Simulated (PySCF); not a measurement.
Computed with CAM-B3LYP-D3(BJ)/def2-TZVP in PySCF 2.14.0. All species are isolated molecules in the gas phase. One relaxed conformer stands for a flexible species; it need not be the lowest. Excitations are Tamm–Dancoff values on a coarser integration grid. The basis has no diffuse functions, so Rydberg states are missing or too high.

Reference species (SMILES): `BB1BC1` (neutral, multiplicity 1).

| Property | Result |
|---|---|
| S1 excitation (TDA) | 3.94 eV |
| LUMO | -0.87 eV |

Changed species: `B=BBC`.

Predict the effect on the S1 excitation (TDA) and LUMO.

the S1 excitation (TDA) decreases by 3.69 eV, to 0.25 eV; the LUMO decreases by 1.78 eV, to -2.65 eV.
